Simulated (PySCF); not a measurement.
One ligand Y is varied and pulled off as a radical: Ti(OCH3)3–Y. All species are isolated molecules in the gas phase. One relaxed conformer stands for each flexible species; it need not be the lowest. Multiplicities are imposed; where one is given, others were not computed. Strings in code marks are SMILES.

The numbers are results of PBE-D3(BJ)/def2-TZVP // TPSS-D3(BJ)/def2-SVP in PySCF, not measurements. 

| species | highest occupied spin orbital (eV) |
|---|---|
| Y = Cl ([Ti(OCH3)3(Cl)]) | – |
| Y = F | – |
| Y = SH ([Ti(OCH3)3(SH)]) | – |
| free radical OH (`[OH]`) | -7.14 |
| free radical NH2 (`[NH2]`) | -7.17 |
| free radical CH3 | -5.38 |
| free radical N(CH3)2 | -5.57 |
| free radical SH (`[SH]`) | [?] |

Task: Fill in the missing entries.

Result: 
- free radical SH (`[SH]`), highest occupied spin orbital (eV): -6.12
